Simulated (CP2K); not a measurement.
Worked example: self-consistent single point of a (110) slab of CuAu (cut from a parent of space group no. 123; 6 atoms in the cell) in CP2K.

Level of theory: CP2K 2026.2 with PBEsol, GPW, DZVP-MOLOPT-SR-GTH basis, GTH-PBE potentials (GTH_POTENTIALS).

The change in words: vacuum of 6 angstrom (first run: 14 Å); SURFACE_DIPOLE_CORRECTION: default → T. Reference geometry:
```
CELL_PARAMETERS angstrom
      3.68835     0.00000     0.00000
      0.00000     3.97960     0.00000
      0.00000     0.00000    17.97959
ATOMIC_POSITIONS crystal
  Cu 0.00000 0.75000 0.38933
  Au 0.50000 0.25000 0.38933
  Cu 0.00000 0.25000 0.50000
  Au 0.50000 0.75000 0.50000
  Cu 0.00000 0.75000 0.61067
  Au 0.50000 0.25000 0.61067
```

Reference input (self-consistent single point, DFT PBEsol, GPW, DZVP-MOLOPT-SR-GTH basis, GTH-PBE potentials (GTH_POTENTIALS)): CUTOFF = 600 Ry; REL_CUTOFF = 50 Ry; SMEAR/METHOD = FERMI_DIRAC; ELECTRONIC_TEMPERATURE = 1160.45 K; KPOINTS/SCHEME = MONKHORST-PACK 4 4 1; GAMMA_CENTERED = T; XC_FUNCTIONAL = PBE:PBESOL; Cu/BASIS_SET = DZVP-MOLOPT-SR-GTH; Cu/POTENTIAL = GTH-PBE-q11; Au/BASIS_SET = DZVP-MOLOPT-SR-GTH; Au/POTENTIAL = GTH-PBE-q11; METHOD = GPW. This run's input differs from it in these lines:

```diff
@@ -11,2 +11,4 @@
     POTENTIAL_FILE_NAME GTH_POTENTIALS
+    SURFACE_DIPOLE_CORRECTION T
+    SURF_DIP_DIR Z
     &QS
@@ -67,3 +69,3 @@
     &CELL
-      ABC 3.68835000 3.97959700 17.97959200
+      ABC 3.68835000 3.97959700 9.97960300
       ALPHA_BETA_GAMMA 90.00000000 90.00000000 90.00000000
@@ -73,8 +75,8 @@
       SCALED
-      Cu       0.00000000     0.75000000     0.38933000
-      Au       0.50000000     0.25000000     0.38933000
+      Cu       0.00000000     0.75000000     0.30061300
+      Au       0.50000000     0.25000000     0.30061300
       Cu       0.00000000     0.25000000     0.50000000
       Au       0.50000000     0.75000000     0.50000000
-      Cu       0.00000000     0.75000000     0.61067000
-      Au       0.50000000     0.25000000     0.61067000
+      Cu       0.00000000     0.75000000     0.69938700
+      Au       0.50000000     0.25000000     0.69938700
     &END COORD
```

The program printed (abridged):

```
 SCF WAVEFUNCTION OPTIMIZATION

  Step     Update method      Time    Convergence         Total energy    Change

 *******************************************************************************
 *   ___                                                                       *
 *  /   \                                                                      *
 * [ABORT]                                                                     *
 *  \___/       Dipole correction needs more vacuum space above the surface    *
 *    |                                                                        *
   [... lines left out ...]
 * / \                                                    surface_dipole.F:207 *
 *******************************************************************************

 ===== Routine Calling Stack =====

            9 calc_dipsurf_potential
            8 qs_ks_build_kohn_sham_matrix
            7 rebuild_ks_matrix
            6 qs_ks_update_qs_env
            5 scf_env_do_scf_inner_loop
            4 scf_env_do_scf
            3 qs_energies
            2 qs_forces
            1 CP2K
Abort(1) on node 0 (rank 0 in comm 0): application called MPI_Abort(MPI_COMM_WORLD, 1) - process 0
```

The program stopped with an error. 

The starting cell has typed, rounded lattice constants, without a prior relaxation at this level. The slab is cut from that crystal, and its faces are unrelaxed. Its lattice was rescaled by up to half a per cent. Values carry the incompleteness of an atom-centred basis. The potentials were made for another functional than the one used.
